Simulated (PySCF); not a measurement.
Gas-phase reaction: 2 CH3SiH2 + 2 C3H6 (cyclic) = 2 (CH3)3SiH + C2H2 (acetylene)

Energies from PySCF (xtb for GFN2), thermal terms from the rigid-rotor harmonic-oscillator model, ideal gas at 1 bar. † marks an energy on the PBE0/def2-TZVP geometry and frequencies; other levels use their own. MP2 freezes the core. Open shells (unrestricted): CH3SiH2 (multiplicity 2); the rest are closed-shell singlets. GFN2 has no spin-polarisation term. CH3SiH2: computed as isolated molecules; such fragments, hydroxides, amides, oligomers or adducts are transient or little studied in the gas. MP2 isn't extrapolated to the basis-set limit; its ΔH°(298 K) is -395.4 kJ in def2-SVP and -455.5 kJ in def2-TZVPP. The harmonic model lacks anharmonicity and excited electronic states, which grow with temperature; levels with a mode under 35 cm⁻¹ are left out. Internal rotation in CH3SiH2, (CH3)3SiH is treated as a harmonic vibration of one conformer, which makes the entropy rough.

ΔH° and ΔS° at 298 K: BLYP/def2-TZVP† -424 kJ, -147 J/K; GFN2-xTB -211 kJ, -129 J/K; MP2/def2-SVP† -395 kJ, -147 J/K; MP2/def2-TZVPP† -456 kJ, -147 J/K.

Problem. With the heat capacities included, give log10 K (1 bar) at 600, 800, 1200, 1400, 1800 K from BLYP/def2-TZVP†, GFN2-xTB, MP2/def2-SVP†, MP2/def2-TZVPP†.

Solution. 
| T (K) | BLYP/def2-TZVP† | GFN2-xTB | MP2/def2-SVP† | MP2/def2-TZVPP† |
|---|---|---|---|---|
| 600 | 29.7 | 12.0 | 27.2 | 32.4 |
| 800 | 20.8 | 7.7 | 18.9 | 22.8 |
| 1200 | 12.0 | 3.6 | 10.8 | 13.4 |
| 1400 | 9.5 | 2.5 | 8.5 | 10.7 |
| 1800 | 6.3 | 1.0 | 5.5 | 7.2 |
